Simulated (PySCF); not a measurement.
Gas-phase reaction: 2 GeI₂ + F₂ = GeF₂ + GeI₄

Method: PySCF energies plus ideal-gas RRHO corrections (1 bar). † marks an energy on the PBE0/def2-TZVP geometry and frequencies. MP2 freezes the core. All species are closed-shell singlets. B3LYP is the form with VWN-RPA correlation. I: scalar-relativistic def2 core potential, no spin-orbit coupling. Ge: all electrons, no relativistic terms. MP2 isn't extrapolated to the basis-set limit.

B3LYP/def2-TZVP† gives ΔH°(298 K) = -657 kJ.

What do M06-2X/def2-TZVP†, MP2/def2-SVP†, PBE0/def2-QZVP† give?

M06-2X/def2-TZVP†: -741 kJ; MP2/def2-SVP†: -741 kJ; PBE0/def2-QZVP†: -690 kJ. For scale, ΔH°(298 K) is -657 kJ at this level, -716 kJ at ωB97M-V/def2-TZVP†, and runs from -779 to -560 kJ over the 17 levels computed.
